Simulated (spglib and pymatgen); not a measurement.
Total pair distribution g(r) of the ideal crystal, all pairs weighted alike, broadened by a Gaussian of σ = 0.08 Å:

```
r (Å) | g(r)
      2.1 |  0.00
      2.2 | # 0.09
      2.3 | ######### 1.24
      2.4 | ########################## 3.62
      2.5 | ################ 2.22
      2.6 | ## 0.29
      2.7 |  0.01
      2.8 | # 0.11
      2.9 | ######## 1.13
      3.0 | ######################### 3.46
      3.1 | ############################## 4.16
      3.2 | ################ 2.29
      3.3 | ##### 0.63
      3.4 | #### 0.60
      3.5 | #### 0.61
      3.6 | ### 0.35
      3.7 | ## 0.34
      3.8 | ######## 1.05
      3.9 | ######## 1.15
      4.0 | ### 0.44
      4.1 | ##### 0.64
      4.2 | ############# 1.79
      4.3 | ######## 1.10
      4.4 | # 0.14
      4.5 |  0.00
      4.6 |  0.01
      4.7 | ## 0.22
      4.8 | ######### 1.32
      4.9 | ############ 1.68
      5.0 | #### 0.57
      5.1 | ######## 1.17
      5.2 | ################## 2.50
      5.3 | ############# 1.79
      5.4 | ############ 1.71
      5.5 | ########### 1.50
      5.6 | ### 0.48
      5.7 |  0.05
      5.8 | # 0.10
      5.9 | ##### 0.65
      6.0 | ####### 1.03
```

Q: Which structure gives this pair distribution?
(A) Sm(SiRu)2, I4/mmm (No. 139), a = b = 4.1889 Å, c = 9.6731 Å, α = β = γ = 90.00°
(B) CeSi3Ru, I4mm (No. 107), a = b = 4.1976 Å, c = 9.9320 Å, α = β = γ = 90.00°
(C) Si4P4Ru, P1 (No. 1), a = 4.9492 Å, b = 5.6461 Å, c = 6.1759 Å, α = 85.54°, β = 68.27°, γ = 70.68°
(D) NdSiRu, P4/nmm, origin choice 1 (No. 129), a = b = 4.2219 Å, c = 6.9398 Å, α = β = γ = 90.00°

A: D, NdSiRu, P4/nmm, origin choice 1 (No. 129), a = b = 4.2219 Å, c = 6.9398 Å, α = β = γ = 90.00°

Other candidates: Si4P4Ru, DFT-relaxed, Materials Project mp-14983; CeSi3Ru, DFT-relaxed, Materials Project mp-13120; Sm(SiRu)2, DFT-relaxed, Materials Project mp-4072.

Coordinates from mp-5239 of the Materials Project (computed, not measured). Worked out with spglib and pymatgen to 0.01 Å.
